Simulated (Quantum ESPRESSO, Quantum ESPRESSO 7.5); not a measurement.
## 2H-WS2 on 2H-MoSe2, AA' stacking: a series in the field along the normal

Wanted: a table for 2H-WS2 on 2H-MoSe2, AA' stacking against the field along the normal, and what can be fitted to it.

Program: Quantum ESPRESSO 7.5. Level of theory: plane-wave DFT, PBE, GBRV ultrasoft pseudopotentials (geometry by pw.x at PBE-D3(BJ), GBRV ultrasoft). Results are calculated unless marked as measured.

## Step 1: The structure

The cell holds 6 atoms: 2 Se, 1 Mo, 2 S and 1 W. Its edges and angles: a = 3.250 Å, b = 3.250 Å, c = 27.207 Å, α = 90.0°, β = 90.0°, γ = 120.0°. Vacuum lies along c.

Set-up: Cell and atoms are relaxed without a field with a D3(BJ) correction and then held. Sawtooth field with dipole correction, 17 Å of vacuum in the starting cell, Fermi-Dirac smearing of 0.002 Ry; bands along a path at each field.

Members -0.05, 0.1, -0.1, 0.2, -0.2, 0.3 and -0.3 took the same steps and show in the table alone.

## Step 2: Relaxing cell and ions of the reference

What the set-up leaves free in this member is relaxed.

ref.relax.in reads:

```
&control
  prefix = 'ref.relax'
  outdir = './out'
  pseudo_dir = './pseudo'
  nstep = 80
  forc_conv_thr = 0.0004
  calculation = 'vc-relax'
  etot_conv_thr = 1e-06
/
&system
  ibrav = 0
  nat = 6
  ntyp = 4
  ecutwfc = 50
  ecutrho = 250
  vdw_corr = 'grimme-d3'
  dftd3_version = 4
  occupations = 'smearing'
  smearing = 'fd'
  degauss = 0.004
/
&electrons
  conv_thr = 1e-09
  mixing_beta = 0.4
  electron_maxstep = 120
  mixing_mode = 'plain'
/
&ions
/
&cell
  cell_dofree = '2Dxy'
  press_conv_thr = 0.3
/
ATOMIC_SPECIES
  Se  78.9710  se_pbe_v1.uspp.F.UPF
  Mo  95.9500  mo_pbe_v1.uspp.F.UPF
  S   32.0600  s_pbe_v1.4.uspp.F.UPF
  W   183.8400  w_pbe_v1.2.uspp.F.UPF
CELL_PARAMETERS angstrom
  3.25000000000000 0.00000000000000 0.00000000000000
  -1.62500000000000 2.81458256229943 0.00000000000000
  0.00000000000000 0.00000000000000 27.20668390596928
ATOMIC_POSITIONS crystal
  Se  0.333333333300 0.666666666700 0.312423227666
  Mo  0.000000000000 0.000000000000 0.377316540018
  Se  0.333333333300 0.666666666700 0.442209852371
  S   0.000000000000 0.000000000000 0.559828008668
  W   0.333333333300 0.666666666700 0.623702390501
  S   0.000000000000 0.000000000000 0.687576772334
K_POINTS automatic
  12 12 1 0 0 0
```

Command:

```sh
> OMP_NUM_THREADS=1 mpirun -n 4 pw.x -nk 4 -in ref.relax.in > ref.relax.out
```

Log:

```text
Program PWSCF v.7.5 starts
[citation notice left out]

     Parallel version (MPI & OpenMP), running on       4 processor cores
     Number of MPI processes:                 4
     Threads/MPI process:                     1

     MPI processes distributed on     1 nodes
[...]
Current dimensions of program PWSCF are:
     Max number of different atomic species (ntypx) = 10
     Max number of k-points (npk) =  40000
     Max angular momentum in pseudopotentials (lmaxx) =  4
     Message from routine setup:
     using ibrav=0 with symmetry is DISCOURAGED, use correct ibrav instead

     K-points division:     npool     =       4
     Subspace diagonalization in iterative solution of the eigenvalue problem:
     a serial algorithm will be used

     G-vector sticks info
     --------------------
     sticks:   dense  smooth     PW     G-vecs:    dense   smooth      PW
     Sum         649     511    163               112159    80109   13249

     Using Slab Decomposition

     bravais-lattice index     =            0
     lattice parameter (alat)  =       6.1416  a.u.
     unit-cell volume          =    1679.4596 (a.u.)^3
     number of atoms/cell      =            6
     number of atomic types    =            4
     number of electrons       =        52.00
     number of Kohn-Sham states=           31
     kinetic-energy cutoff     =      50.0000  Ry
     charge density cutoff     =     250.0000  Ry
     scf convergence threshold =      1.0E-09
     mixing beta               =       0.4000
     number of iterations used =            8  plain     mixing
     energy convergence thresh.=      1.0E-06
     force convergence thresh. =      4.0E-04
     press convergence thresh. =      3.0E-01
     Exchange-correlation= SLA  PW   PBE  PBE
                           (   1   4   3   4   0   0   0)
     nstep                     =           80

     celldm(1)=   6.141610  celldm(2)=   0.000000  celldm(3)=   0.000000
     celldm(4)=   0.000000  celldm(5)=   0.000000  celldm(6)=   0.000000

     crystal axes: (cart. coord. in units of alat)
               a(1) = (   1.000000   0.000000   0.000000 )
               a(2) = (  -0.500000   0.866025   0.000000 )
               a(3) = (   0.000000   0.000000   8.371287 )

     reciprocal axes: (cart. coord. in units 2 pi/alat)
               b(1) = (  1.000000  0.577350 -0.000000 )
               b(2) = (  0.000000  1.154701  0.000000 )
               b(3) = (  0.000000 -0.000000  0.119456 )

     PseudoPot. # 1 for Se read from file:
     ./pseudo/se_pbe_v1.uspp.F.UPF
     Pseudo is Ultrasoft + core correction, Zval =  6.0
     Generated by new atomic code, or converted to UPF format
     Using radial grid of  877 points,  6 beta functions with:
                l(1) =   0
                l(2) =   0
                l(3) =   1
                l(4) =   1
                l(5) =   2
                l(6) =   2
     Q(r) pseudized with  8 coefficients,  rinner =    1.300   1.300   1.300
                                                       1.300   1.300

     PseudoPot. # 2 for Mo read from file:
     ./pseudo/mo_pbe_v1.uspp.F.UPF
     Pseudo is Ultrasoft + core correction, Zval = 14.0
     Generated by new atomic code, or converted to UPF format
     Using radial grid of  889 points,  6 beta functions with:
                l(1) =   0
                l(2) =   0
                l(3) =   1
                l(4) =   1
                l(5) =   2
                l(6) =   2
     Q(r) pseudized with  6 coefficients,  rinner =    1.000   1.000   1.000
                                                       1.000   1.000

     PseudoPot. # 3 for S  read from file:
     ./pseudo/s_pbe_v1.4.uspp.F.UPF
     Pseudo is Ultrasoft + core correction, Zval =  6.0
     Generated by new atomic code, or converted to UPF format
     Using radial grid of  907 points,  6 beta functions with:
                l(1) =   0
                l(2) =   0
                l(3) =   1
                l(4) =   1
                l(5) =   2
                l(6) =   2
     Q(r) pseudized with  8 coefficients,  rinner =    1.300   1.300   1.300
                                                       1.300   1.300

     PseudoPot. # 4 for W  read from file:
     ./pseudo/w_pbe_v1.2.uspp.F.UPF
     Pseudo is Ultrasoft + core correction, Zval = 14.0
     Generated by new atomic code, or converted to UPF format
     Using radial grid of  923 points,  8 beta functions with:
                l(1) =   0
                l(2) =   0
                l(3) =   0
                l(4) =   1
                l(5) =   1
                l(6) =   2
                l(7) =   2
                l(8) =   3
     Q(r) pseudized with  6 coefficients,  rinner =    1.350   1.350   1.350
                                                       1.350   1.350   1.350
                                                       1.350

     atomic species   valence    mass     pseudopotential
     Se                6.00    78.97100     Se( 1.00)
     Mo               14.00    95.95000     Mo( 1.00)
     S                 6.00    32.06000     S ( 1.00)
     W                14.00   183.84000     W ( 1.00)

      6 Sym. Ops. (no inversion) found

   Cartesian axes

     site n.     atom                  positions (alat units)
         1        Se     tau(   1) = (  -0.0000000   0.5773503   2.6153846  )
         2        Mo     tau(   2) = (   0.0000000   0.0000000   3.1586252  )
         3        Se     tau(   3) = (  -0.0000000   0.5773503   3.7018657  )
         4        S      tau(   4) = (   0.0000000   0.0000000   4.6864811  )
         5        W      tau(   5) = (  -0.0000000   0.5773503   5.2211919  )
         6        S      tau(   6) = (   0.0000000   0.0000000   5.7559027  )

     --------------------------------------------
     DFT-D3 Dispersion Correction (3-body terms):
     --------------------------------------------
       Reference C6 values for interpolation:

         atom   Coordination number   C6
         S          0.000           268.01
         S          0.995           261.99
         S          1.990           251.62
         Se         0.000           427.35
         Se         0.990           427.57
         Se         1.981           421.05
         Mo         0.000          1691.79
         Mo         1.942          1004.01
         Mo        11.056           674.22
         W          0.000          1628.72
         W          1.929          1086.81
         W         10.915           796.19

       Values used:

         atom   Coordination number  R0_AB[au]  C6      C8
[...]
Computing stress (Cartesian axis) and pressure

     negative rho (up, down):  7.050E-02 0.000E+00
          total   stress  (Ry/bohr**3)                   (kbar)     P=      -38.20
  -0.00016732  -0.00000000  -0.00000000          -24.61       -0.00       -0.00
  -0.00000000  -0.00016732   0.00000000           -0.00      -24.61        0.00
   0.00000000   0.00000000  -0.00044445            0.00        0.00      -65.38

     Energy error            =      3.0E-02 Ry
     Gradient error          =      8.1E-02 Ry/Bohr
     Cell gradient error     =      2.5E+01 kbar

     number of scf cycles    =   2
     number of bfgs steps    =   1

     enthalpy           old  =    -434.3150802232 Ry
     enthalpy           new  =    -434.3448190264 Ry

     CASE: enthalpy          _new < enthalpy          _old

     new trust radius        =       0.1240420214 bohr
     new conv_thr            =       0.0000000010 Ry

     new unit-cell volume =   1635.55937 a.u.^3 (   242.36489 Ang^3 )
     density =      3.43839 g/cm^3

CELL_PARAMETERS (angstrom)
   3.207242031   0.000000000   0.000000000
  -1.603621015   2.777553075   0.000000000
   0.000000000   0.000000000  27.206683906

ATOMIC_POSITIONS (crystal)
Se               0.3333333333        0.6666666667        0.3141850409
Mo              -0.0000000000       -0.0000000000        0.3773558314
Se               0.3333333333        0.6666666667        0.4405626699
S                0.0000000000        0.0000000000        0.5643206676
W                0.3333333333        0.6666666667        0.6236617779
S                0.0000000000        0.0000000000        0.6829708038

[...]
NEW-OLD atomic charge density approx. for the potential
     New effective cutoffs (rho, wfc):  256.16   51.32

     negative rho (up, down):  7.007E-02 0.000E+00

     total cpu time spent up to now is      299.0 secs

     per-process dynamical memory:   153.6 Mb

     Self-consistent Calculation

     iteration #  1     ecut=    50.00 Ry     beta= 0.40
     Davidson diagonalization with overlap
     ethr =  1.00E-06,  avg # of iterations = 12.2

     negative rho (up, down):  7.010E-02 0.000E+00

     total cpu time spent up to now is      315.8 secs

     total energy              =    -434.36168013 Ry
     estimated scf accuracy    <       0.00412475 Ry

[...]
iteration # 14     ecut=    50.00 Ry     beta= 0.40
[...]
negative rho (up, down):  7.007E-02 0.000E+00

[...]
End of self-consistent calculation

[...]
the Fermi energy is     2.9589 ev

!    total energy              =    -434.36320810 Ry
     estimated scf accuracy    <          2.1E-10 Ry
     smearing contrib. (-TS)   =      -0.00000009 Ry
     internal energy E=F+TS    =    -434.36320802 Ry

     The total energy is F=E-TS. E is the sum of the following terms:
     one-electron contribution =   -2898.12553601 Ry
     hartree contribution      =    1454.85182960 Ry
     xc contribution           =    -136.96995759 Ry
     ewald contribution        =    1146.03935681 Ry
     DFT-D3 Dispersion         =      -0.15890081 Ry

     convergence has been achieved in  14 iterations

     negative rho (up, down):  7.007E-02 0.000E+00

     Forces acting on atoms (cartesian axes, Ry/au):

     atom    1 type  1   force =     0.00000000    0.00000000    0.01090279
     atom    2 type  2   force =     0.00000000   -0.00000000    0.00125276
     atom    3 type  1   force =     0.00000000   -0.00000000   -0.00848281
     atom    4 type  3   force =     0.00000000    0.00000000    0.03595796
     atom    5 type  4   force =     0.00000000    0.00000000   -0.00154370
     atom    6 type  3   force =     0.00000000    0.00000000   -0.03808700

     Total force =     0.054207     Total SCF correction =     0.000044

     Computing stress (Cartesian axis) and pressure

     negative rho (up, down):  7.007E-02 0.000E+00
          total   stress  (Ry/bohr**3)                   (kbar)     P=      -14.45
  -0.00004313  -0.00000000  -0.00000000           -6.34       -0.00       -0.00
  -0.00000000  -0.00004313   0.00000000           -0.00       -6.34        0.00
   0.00000000   0.00000000  -0.00020841            0.00        0.00      -30.66

     Energy error            =      1.8E-02 Ry
     Gradient error          =      3.8E-02 Ry/Bohr
     Cell gradient error     =      6.3E+00 kbar

     number of scf cycles    =   3
     number of bfgs steps    =   2

     enthalpy           old  =    -434.3448190264 Ry
     enthalpy           new  =    -434.3632081043 Ry

     CASE: enthalpy          _new < enthalpy          _old

     new trust radius        =       0.0994898554 bohr
     new conv_thr            =       0.0000000010 Ry

     new unit-cell volume =   1623.71057 a.u.^3 (   240.60908 Ang^3 )
     density =      3.46348 g/cm^3

CELL_PARAMETERS (angstrom)
   3.195603491  -0.000000000   0.000000000
  -1.597801746   2.767473804   0.000000000
   0.000000000   0.000000000  27.206683906

ATOMIC_POSITIONS (crystal)
Se               0.3333333333        0.6666666667        0.3147874895
Mo              -0.0000000000       -0.0000000000        0.3774056527
Se               0.3333333333        0.6666666667        0.4400602106
S                0.0000000000        0.0000000000        0.5661671295
W                0.3333333333        0.6666666667        0.6236006094
S                0.0000000000        0.0000000000        0.6810356998

[...]
NEW-OLD atomic charge density approx. for the potential
     New effective cutoffs (rho, wfc):  257.99   51.69

     negative rho (up, down):  6.973E-02 0.000E+00

     total cpu time spent up to now is      416.8 secs

     per-process dynamical memory:   153.6 Mb

[...]
!    total energy              =    -434.36681794 Ry
[...]
Total force =     0.006300     Total SCF correction =     0.000018
[...]
number of bfgs steps    =   3
[...]
new trust radius        =       0.0117425503 bohr
[...]
!    total energy              =    -434.36704554 Ry
[...]
Total force =     0.004514     Total SCF correction =     0.000010
[...]
number of bfgs steps    =   4
[...]
new trust radius        =       0.0142617472 bohr
[...]
!    total energy              =    -434.36720260 Ry
[...]
Total force =     0.005854     Total SCF correction =     0.000046
[...]
number of bfgs steps    =   5
[...]
new trust radius        =       0.0172937669 bohr
[...]
Total force =     0.016304     Total SCF correction =     0.000100
[...]
number of bfgs steps    =  14
[...]
new trust radius        =       0.1083425873 bohr
[...]
!    total energy              =    -434.36855844 Ry
[...]
Total force =     0.018179     Total SCF correction =     0.000085
[...]
number of bfgs steps    =  15
[...]
new trust radius        =       0.1239386525 bohr
[...]
Self-consistent Calculation

     iteration #  1     ecut=    50.00 Ry     beta= 0.40
     Davidson diagonalization with overlap
     c_bands:  1 eigenvalues not converged
     ethr =  1.00E-06,  avg # of iterations = 12.7

     negative rho (up, down):  7.062E-02 0.000E+00

     total cpu time spent up to now is     1822.6 secs

     total energy              =    -434.36681338 Ry
     estimated scf accuracy    <       0.00532618 Ry

[...]
iteration #  7     ecut=    50.00 Ry     beta= 0.40
[...]
negative rho (up, down):  7.081E-02 0.000E+00

[...]
total ene
[key lines of the parts left out:]
total energy              =    -434.36884960 Ry
the Fermi energy is     2.8909 ev
convergence has been achieved in  13 iterations
```

Run time: 40 min. Hardware: 4 MPI ranks of Arm Neoverse N1, shared host; peak memory 1.4 GiB; 2.7 h of CPU time.

The steps of the relaxation:

| step | energy less that of the first step (eV) | largest force (eV/Å) | volume (Å³) |
| --- | --- | --- | --- |
| 1 | 0.0000 | 2.8993 | 248.87 |
| 2 | -0.4046 | 2.0775 | 245.51 |
| 3 | -0.6548 | 0.9793 | 242.36 |
| 4 | -0.7039 | 0.1044 | 240.61 |
| 5 | -0.7070 | 0.0915 | 241.31 |
| 6 | -0.7092 | 0.1104 | 242.16 |
| 7 | -0.7108 | 0.0996 | 243.20 |
| 8 | -0.7113 | 0.0796 | 243.54 |
| 9 | -0.7118 | 0.0693 | 243.75 |
| 10 | -0.7123 | 0.0766 | 243.87 |
| 11 | -0.7129 | 0.1162 | 243.93 |
| 12 | -0.7140 | 0.1626 | 243.97 |
| 13 | -0.7157 | 0.2119 | 244.00 |
| 14 | -0.7183 | 0.2621 | 244.02 |
| 15 | -0.7223 | 0.3023 | 244.02 |
| 16 | -0.7276 | 0.3113 | 243.97 |
| 17 | -0.7316 | 0.2336 | 243.84 |
| 18 | -0.7345 | 0.1358 | 243.72 |
| 19 | -0.7362 | 0.0057 | 243.62 |
| 20 | -0.7362 | 0.0015 | 243.64 |
| 21 | -0.7348 | 0.0017 | 243.64 |

| cell as run | before | after | change |
| --- | --- | --- | --- |
| a (Å) | 3.250 | 3.216 | -1.1 % |
| b (Å) | 3.250 | 3.216 | -1.1 % |

The atoms that moved most (Å, along periodic axes as changes of fractional coordinates times the final cell, across vacuum about the mean position):

| atom | dx | dy | dz | length |
| --- | --- | --- | --- | --- |
| S6 | 0.000 | 0.000 | -0.385 | 0.385 |
| Se1 | 0.000 | 0.000 | 0.271 | 0.271 |
| W5 | 0.000 | 0.000 | -0.204 | 0.204 |
| Mo2 | 0.000 | 0.000 | 0.204 | 0.204 |
| Se3 | 0.000 | 0.000 | 0.136 | 0.136 |
| S4 | 0.000 | 0.000 | -0.023 | 0.023 |

 The last row is no step: it is a fresh SCF in the final cell with a new plane-wave basis, +1 meV from the row before.

Read from the output:

* free energy: -5909.8925 eV
* Fermi energy: 2.907 eV

(Part 1 of 4 ends here.)

[Logs are printed without paths, hosts, clocks, repeated set-up lines and the standing remarks that a program may print on its own settings, such as how far it seeks lower states.]

[Hosts, paths, dates, database ids (printed as entryN), source tags and the programs' standing remarks are cut or masked in the printed files.]

[Maps of the electrostatic potential energy from the unnamed code leave out the sawtooth potential of an applied field or a dipole correction, so their vacuum need not be flat; planar profiles and work functions include it.]
